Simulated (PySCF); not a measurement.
Gas-phase reaction: 2 Cl2 + CF4 → CCl4 + 2 F2

Computed with PySCF and rigid-rotor harmonic-oscillator thermochemistry at 1 bar. The comparison is the NASA 1993 polynomial table, which mixes measured and estimated data. † marks an energy on the PBE0/def2-TZVP geometry and frequencies; other levels use their own. CCSD(T) freezes the core. All species are closed-shell singlets. B3LYP is the form with VWN-RPA correlation. CCSD(T) isn't extrapolated to the basis-set limit; its ΔH°(298 K) is 840.2 kJ in def2-SVP and 839.6 kJ in def2-TZVPP. The harmonic model lacks anharmonicity and excited electronic states, which grow with temperature; levels with a mode under 35 cm⁻¹ are left out.

| level | ΔH°(298 K), kJ | minus table | ΔG°(2500 K), kJ |
|---|---|---|---|
| table | 837.3 | - | 786.8 |
| B3LYP/def2-TZVP† | 860.9 | 23.6 | 820.2 |
| CCSD(T)/def2-SVP† | 840.2 | 2.9 | 799.5 |
| CCSD(T)/def2-TZVPP† | 839.6 | 2.3 | 799.0 |
| HF/def2-TZVP† | 997.5 | 160.2 | 956.9 |
| M06-2X/def2-TZVP† | 896.5 | 59.2 | 855.9 |
| PBE0/def2-SVP† | 872.0 | 34.7 | 831.4 |
| PBE0/def2-TZVP | 861.0 | 23.7 | 820.4 |
| r2SCAN/def2-TZVP† | 844.4 | 7.1 | 803.8 |
| LDA/def2-TZVP† | 857.1 | 19.8 | 816.5 |
